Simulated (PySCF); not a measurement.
Gas-phase reaction: 2 GaNH₂ + H₂ = Ga₂H₆ + N₂

Method: PySCF energies plus ideal-gas RRHO corrections (1 bar). † marks an energy on the PBE0/def2-TZVP geometry and frequencies; other levels use their own. 6-31G* has spherical d functions here. All species are closed-shell singlets. B3LYP is the form with VWN-RPA correlation. Ga: all electrons, no relativistic terms. GaNH₂, Ga₂H₆: computed as isolated molecules; such fragments, hydroxides, amides, oligomers or adducts are transient or little studied in the gas. The harmonic model lacks anharmonicity and excited electronic states, which grow with temperature; levels with a mode under 35 cm⁻¹ are left out.

```json
[
 {"level": "B3LYP/def2-TZVP†", "ΔE electronic, kJ": "45", "ΔH°(298 K), kJ": "17", "ΔS°(298 K), J/K": "-145", "ΔG°(2000 K), kJ": "290"},
 {"level": "HF/6-31G*", "ΔE electronic, kJ": "-54", "ΔH°(298 K), kJ": "-87", "ΔS°(298 K), J/K": "-142", "ΔG°(2000 K), kJ": "178"},
 {"level": "M06-2X/def2-TZVP†", "ΔE electronic, kJ": "28", "ΔH°(298 K), kJ": "1", "ΔS°(298 K), J/K": "-145", "ΔG°(2000 K), kJ": "274"},
 {"level": "r2SCAN/def2-TZVP†", "ΔE electronic, kJ": "-9", "ΔH°(298 K), kJ": "-36", "ΔS°(298 K), J/K": "-145", "ΔG°(2000 K), kJ": "237"},
 {"level": "ωB97M-V/def2-TZVP†", "ΔE electronic, kJ": "6", "ΔH°(298 K), kJ": "-21", "ΔS°(298 K), J/K": "-145", "ΔG°(2000 K), kJ": "252"}
]
```
ΔH° is lowest at HF/6-31G* and highest at B3LYP/def2-TZVP†. No reference value is set beside these.
